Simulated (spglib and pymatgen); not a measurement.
# NaErCu2F8 in I422

Space group I422 (No. 97); a = b = 5.427 Å, c = 10.317 Å, α = β = γ = 90.00°

| atom | site | symmetry | x | y | z |
|---|---|---|---|---|---|
| Na | 2b | 422 | 0.0000 | 0.0000 | 0.5000 |
| Er | 2a | 422 | 0.0000 | 0.0000 | 0.0000 |
| Cu | 4d | 2.22 | 0.0000 | 0.5000 | 0.2500 |
| F | 16k | 1 | 0.1673 | 0.3079 | 0.1207 |

**Question.** How many optical modes are there at Γ, of which symmetry, and which show in IR and Raman spectra?

**Answer.** Point group 422, 12 atoms in the primitive cell, 36 modes. Γ = 3A1 + 6A2 + 4B1 + 3B2 + 10E. Acoustic: A2 + E. IR active: 5A2 + 9E. Raman active: 3A1 + 4B1 + 3B2 + 9E. Silent: none. (Labels as in phonopy's character tables, standard setting.)

Structure: Materials Project mp-1210068, relaxed with DFT. By spglib and pymatgen, symprec 0.01 Å.
